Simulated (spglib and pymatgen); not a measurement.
Simulated powder pattern, Fe Kα, λ = 1.93735 Å (kinematic, ideal powder, no thermal factors, no anomalous dispersion; the 14 strongest lines at most, above 1 %, up to 2θ = 90°):

```
2θ (°)  I/Imax (%)
------  ----------
24.42           72
25.99           31
32.06           87
35.53           75
35.61          100
36.02           24
37.05           45
37.10           40
38.10           27
39.22           34
39.24           30
39.53           81
48.18           24
50.00           46
```

Question: To which candidate does the pattern belong?
A. BaCuP2O7, P-1 (No. 2), a = 5.2771 Å, b = 7.6675 Å, c = 7.6807 Å, α = 103.60°, β = 91.67°, γ = 95.40°
B. BaCrP2O7, P-1 (No. 2), a = 5.4399 Å, b = 7.5567 Å, c = 7.6925 Å, α = 103.22°, β = 90.97°, γ = 94.47°
C. LiCdPO4, Pnma (No. 62), a = 10.9332 Å, b = 6.3752 Å, c = 4.8635 Å, α = β = γ = 90.00°
D. BaCdP2O7, P-1 (No. 2), a = 5.7405 Å, b = 7.1760 Å, c = 7.7748 Å, α = 78.42°, β = 89.42°, γ = 86.38°

Answer: D, BaCdP2O7, P-1 (No. 2), a = 5.7405 Å, b = 7.1760 Å, c = 7.7748 Å, α = 78.42°, β = 89.42°, γ = 86.38°

Other candidates: LiCdPO4, DFT-relaxed, Materials Project mp-9018; BaCuP2O7, DFT-relaxed, Materials Project mp-8851; BaCrP2O7, DFT-relaxed, Materials Project mp-19110.

The structure is the DFT-relaxed one (GGA, GGA+U or r2SCAN) of Materials Project entry mp-6695. Analysis: spglib and pymatgen, 0.01 Å.
